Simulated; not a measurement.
Worked example: self-consistent single point of a (110) slab of TePb (cut from a parent of space group no. 225; 16 atoms in the cell) in the unnamed code.

Level of theory: PBE, PAW files (plane waves; the unnamed code).

The change in words: vacuum of 5 angstrom (first run: 12 Å). Reference geometry:
```xyz
16
Lattice="6.6072 0.0000 0.0000 0.0000 9.3440 0.0000 0.0000 0.0000 18.9386" Properties=species:S:1:pos:R:3 pbc="T T T"
Te     0.0000     5.8400     8.3129
Te     3.3036     3.5040     6.0000
Te     3.3036     8.1760     6.0000
Te     0.0000     1.1680     8.3129
Te     0.0000     1.1680    12.9386
Te     3.3036     8.1760    10.6258
Te     3.3036     3.5040    10.6258
Te     0.0000     5.8400    12.9386
Pb     0.0000     8.1760     6.0000
Pb     3.3036     1.1680     8.3129
Pb     3.3036     5.8400     8.3129
Pb     0.0000     3.5040     6.0000
Pb     0.0000     3.5040    10.6258
Pb     3.3036     5.8400    12.9386
Pb     3.3036     1.1680    12.9386
Pb     0.0000     8.1760    10.6258
```

Reference input (self-consistent single point, DFT, PBE, plane waves, PAW files): kpoints.mp_grid.grid = 3 2 1; hamiltonian.xc = pbe; hamiltonian.pseudopotentials = {kind: paw} (the program's default PAW files); scf.occupations.method = cold; scf.occupations.width = 0.05 eV. This run's input differs from it in these lines:

Input for the unnamed code:
```diff
@@ -5,20 +5,20 @@
     - [0.000000, 9.344003, 0.000000]
-    - [0.000000, 0.000000, 18.938600]
+    - [0.000000, 0.000000, 11.938611]
   atoms:
-    - { symbol: Te, position: [0.000000, 0.625000, 0.438940] }
-    - { symbol: Te, position: [0.500000, 0.375000, 0.316813] }
-    - { symbol: Te, position: [0.500000, 0.875000, 0.316813] }
-    - { symbol: Te, position: [0.000000, 0.125000, 0.438940] }
-    - { symbol: Te, position: [0.000000, 0.125000, 0.683187] }
-    - { symbol: Te, position: [0.500000, 0.875000, 0.561066] }
-    - { symbol: Te, position: [0.500000, 0.375000, 0.561066] }
-    - { symbol: Te, position: [0.000000, 0.625000, 0.683187] }
-    - { symbol: Pb, position: [0.000000, 0.875000, 0.316813] }
-    - { symbol: Pb, position: [0.500000, 0.125000, 0.438940] }
-    - { symbol: Pb, position: [0.500000, 0.625000, 0.438940] }
-    - { symbol: Pb, position: [0.000000, 0.375000, 0.316813] }
-    - { symbol: Pb, position: [0.000000, 0.375000, 0.561066] }
-    - { symbol: Pb, position: [0.500000, 0.625000, 0.683187] }
-    - { symbol: Pb, position: [0.500000, 0.125000, 0.683187] }
-    - { symbol: Pb, position: [0.000000, 0.875000, 0.561066] }
+    - { symbol: Te, position: [0.000000, 0.625000, 0.403139] }
+    - { symbol: Te, position: [0.500000, 0.375000, 0.209405] }
+    - { symbol: Te, position: [0.500000, 0.875000, 0.209405] }
+    - { symbol: Te, position: [0.000000, 0.125000, 0.403139] }
+    - { symbol: Te, position: [0.000000, 0.125000, 0.790595] }
+    - { symbol: Te, position: [0.500000, 0.875000, 0.596871] }
+    - { symbol: Te, position: [0.500000, 0.375000, 0.596871] }
+    - { symbol: Te, position: [0.000000, 0.625000, 0.790595] }
+    - { symbol: Pb, position: [0.000000, 0.875000, 0.209405] }
+    - { symbol: Pb, position: [0.500000, 0.125000, 0.403139] }
+    - { symbol: Pb, position: [0.500000, 0.625000, 0.403139] }
+    - { symbol: Pb, position: [0.000000, 0.375000, 0.209405] }
+    - { symbol: Pb, position: [0.000000, 0.375000, 0.596871] }
+    - { symbol: Pb, position: [0.500000, 0.625000, 0.790595] }
+    - { symbol: Pb, position: [0.500000, 0.125000, 0.790595] }
+    - { symbol: Pb, position: [0.000000, 0.875000, 0.596871] }
 kpoints:
```

Output (repeated stretches shortened):

```
SCF iter   1: F=—  HF=-151120.620071 eV  |F-HF|=—  |Δ(HF+E_count)|=         —  Δρ=2.61e-2  dr2=1.85e1  ethr=3.10e-3  ⟨swp⟩=8.2  Hψ=2578  notcnv=0  defer=1
all-band conjugate gradients solve this SCF's bands
preconditioner: auto → Resta (q_TF=auto, 2.263 Å⁻¹)
SCF iter   2: F=—  HF=-151115.420642 eV  |F-HF|=—  |Δ(HF+E_count)|=    5.20e0  S|Δr|=    0.00e0  Δρ=8.53e-3  dr2=1.47e0  ethr=3.10e-3  ⟨swp⟩=3.0  Hψ=845  notcnv=0  defer=77
   [... lines left out ...]
SCF iter   8: F=—  HF=-151115.131363 eV  |F-HF|=—  |Δ(HF+E_count)|=   1.90e-4  S|Δr|=    0.00e0  Δρ=1.70e-5  dr2=2.93e-6  ethr=2.73e-8  ⟨swp⟩=3.0  Hψ=1128  notcnv=0  defer=77
SCF iter   9: F=—  HF=-151115.131372 eV  |F-HF|=—  |Δ(HF+E_count)|=   9.18e-6  S|Δr|=    0.00e0  Δρ=4.42e-6  dr2=2.19e-7  ethr=1.22e-9  ⟨swp⟩=2.2  Hψ=740  notcnv=0  defer=77
SCF iter  10: F=-151115.131373 eV  HF=-151115.131373 eV  |F-HF|=6.59e-8  |Δ(HF+E_count)|=   7.27e-7  S|Δr|=    0.00e0  Δρ=1.27e-6  dr2=2.24e-8  ethr=4.17e-11  ⟨swp⟩=14.8  Hψ=3439  notcnv=0
SCF 1 converged in 10 iterations: F = -151115.131373 eV  dr2 = 2.24e-8
Stability not checked (fill_not_monotonic)
Free energy (F): -151115.131373 eV
Internal energy: -151115.131373 eV  (E = F + TS)
E sigma→0 (E₀):  -151115.131373 eV
Fermi energy:    5.497355 eV
--- Forces (eV/Å), atoms counted from 1 ---
  atom   1  Te     0.00000000     0.00000000    -0.81244480
  atom   2  Te     0.00000000     0.00000000     0.31007844
  atom   3  Te    -0.00000000     0.00000000     0.31007844
  atom   4  Te     0.00000000     0.00000000    -0.81244480
  atom   5  Te    -0.00000000     0.00000000    -0.31007844
   [... lines left out ...]
  atom  16  Pb     0.00000000     0.00000000     0.90592467
--- Stress (GPa, compression-positive) ---
       -1.923344      -0.000000       0.000000
        0.000000      -1.421984       0.000000
        0.000000       0.000000      -1.869317
  P = ⅓ Tr σ = -1.7382 GPa (-17.382 kbar)
  The stress holds the Pulay correction. Without it, at fixed plane waves, as pw.x and ABINIT print it: P = -1.7563 GPa
```

The run converged in 10 iterations. Against the reference run the free energy drops by 12.3 meV/atom, the largest force goes from 0.925 to 0.906 eV/Å and the gap on the mesh goes from 0.958 to 0.934 eV.

The starting cell comes from a database of computed structures (which also holds hypothetical and non-ambient phases and stackings), without a prior relaxation at this level. The slab is cut from that crystal, and its faces are unrelaxed. Its lattice was rescaled in the plane by a random factor within 2.5 % of one. Spin-orbit coupling is off. Spin polarisation is off, though cut faces can carry moments; a gap of a slab can lie between surface states.
